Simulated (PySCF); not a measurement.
Gas-phase reaction: 4 SiHCl₃ + Si₂H₅ ⇌ 3 H₃SiSiCl₃ + 3 Cl

Energies from PySCF, thermal terms from the rigid-rotor harmonic-oscillator model, ideal gas at 1 bar. † marks an energy on the PBE0/def2-TZVP geometry and frequencies; other levels use their own. CCSD(T) freezes the core. Open shells (unrestricted): Si₂H₅ (multiplicity 2), Cl (multiplicity 2, electronic degeneracy 6); the rest are closed-shell singlets. Spin-orbit splitting is ignored; it lowers the true energy and changes the entropy of Cl. Si₂H₅, H₃SiSiCl₃: computed as isolated molecules; such fragments, hydroxides, amides, oligomers or adducts are transient or little studied in the gas. CCSD(T) isn't extrapolated to the basis-set limit. The harmonic model lacks anharmonicity and excited electronic states, which grow with temperature; levels with a mode under 35 cm⁻¹ are left out. Internal rotation in Si₂H₅, H₃SiSiCl₃ is treated as a harmonic vibration of one conformer, which makes the entropy rough.

```tsv
level	ΔE electronic, kJ	ΔH°(298 K), kJ	ΔS°(298 K), J/K	ΔG°(2500 K), kJ
CCSD(T)/def2-SVP†	669	668	85	375
PBE/def2-SVP	734	735	82	450
PBE0/def2-QZVP†	756	756	85	463
PBE0/def2-SVP†	721	721	85	427
ωB97M-V/def2-TZVP†	768	768	85	474
ωB97X-V/def2-TZVP†	744	744	85	450
```
ΔH° is lowest at CCSD(T)/def2-SVP† and highest at ωB97M-V/def2-TZVP†. No reference value is set beside these.
